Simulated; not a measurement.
Input (CCSDT(Q)/cc-pVDZ):

Input for the program:
```yaml
crystal:
  periodic: [false, false, false]
  atoms:
    - {symbol: C, position_ang: [-0.43925231, 0.08121177, 0.15999257]}
    - {symbol: C, position_ang: [0.75576446, -0.13973056, -0.27527846]}
    - {symbol: H, position_ang: [-0.61641144, 0.83013740, 0.92817377]}
    - {symbol: H, position_ang: [-1.28266149, -0.47902467, -0.23645844]}
basis:
  gaussian:
    orbitals: cc-pVDZ
magnetization: {spin_polarized: false}
correlation: {method: ccsdt_q, electrons: outside_noble_gas}
```

Output:

```
Functional definition: HF
integrals: 0.01 GiB planned
699 factors; integrals over basis functions are off by at most 1.8e-7 eV
mean field: 0.08 GiB planned
mean field evaluation 1: about -2087.9092 eV, gradient 1.8e1 eV
mean field evaluation 2: about -2087.9115 eV, gradient 1.8e1 eV
mean field evaluation 4: about -2089.0746 eV, gradient 2.3e0 eV
mean field evaluation 8: about -2089.1087 eV, gradient 9.7e-4 eV
mean field evaluation 16: about -2089.1059 eV, gradient 2.5e-1 eV
mean field -2089.10865513 eV, -76.7733270272 hartree, gradient 1.8e-6 eV, S^2 0.000000; 0 other end points of the search recorded, 0 dependent functions left out; unrestricted orbitals would lower it
2 core orbitals not correlated
reference -2089.10865513 eV, -76.7733270272 hartree; 5, 5 occupied and 31, 31 virtual orbitals, 699 factors
second order -6.23980163 eV of doubles, -0.00000000 eV of singles
coupled cluster: 0.17 GiB planned
cycle   1  -6.75617220 eV  change   -5.2e-1 eV  update   8.4e-2
cycle   2  -7.17486267 eV  change   -4.2e-1 eV  update   3.9e-2
cycle   3  -7.39036671 eV  change   -2.2e-1 eV  update   2.3e-2
cycle   4  -7.36951478 eV  change    2.1e-2 eV  update   7.1e-3
cycle   5  -7.36513976 eV  change    4.4e-3 eV  update   3.9e-3
cycle   6  -7.37076534 eV  change   -5.6e-3 eV  update   1.5e-3
cycle   7  -7.36991686 eV  change    8.5e-4 eV  update   7.4e-4
cycle   8  -7.36931229 eV  change    6.0e-4 eV  update   3.1e-4
cycle   9  -7.36957984 eV  change   -2.7e-4 eV  update   1.2e-4
cycle  10  -7.36952329 eV  change    5.7e-5 eV  update   4.4e-5
cycle  11  -7.36953751 eV  change   -1.4e-5 eV  update   2.0e-5
cycle  12  -7.36955737 eV  change   -2.0e-5 eV  update   7.0e-6
cycle  13  -7.36956586 eV  change   -8.5e-6 eV  update   3.2e-6
cycle  14  -7.36956876 eV  change   -2.9e-6 eV  update   1.2e-6
cycle  15  -7.36956895 eV  change   -1.9e-7 eV  update   5.2e-7
perturbative correction -0.01709356 eV, -0.0006281769 hartree
Total energy: -2096.49531764 eV, -77.0447818679 hartree
```

A triplet may lie lower; no result for it is given here.
